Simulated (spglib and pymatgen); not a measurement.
Space group P6₃/mmc (No. 194); a = b = 4.2801 Å, c = 8.6623 Å, α = β = 90.00°, γ = 120.00°

```
atom  site  symmetry       x       y       z
----  ----  --------  ------  ------  ------
Eu      2a      -3m.  0.0000  0.0000  0.0000
Zn      2c      -6m2  0.3333  0.6667  0.2500
Ge      2d      -6m2  0.6667  0.3333  0.2500
```

Q: Describe the stacking of atomic layers parallel to (110) and the surface mesh of an ideal cut.

A: Surface mesh 7.413 Å × 8.662 Å, angle 90.0°, area 64.22 Å². The stacking repeats (up to a lateral shift) every 2.140 Å. Layers (atoms within 0.1 Å grouped), per mesh:

```tsv
layer	height (Å)	atoms	gap to next (Å)
1	0.00	Eu2 Ge2 Zn2	2.14
```

The structure is the DFT-relaxed one (GGA, GGA+U or r2SCAN) of Materials Project entry mp-9873. Analysis: spglib and pymatgen, 0.01 Å.
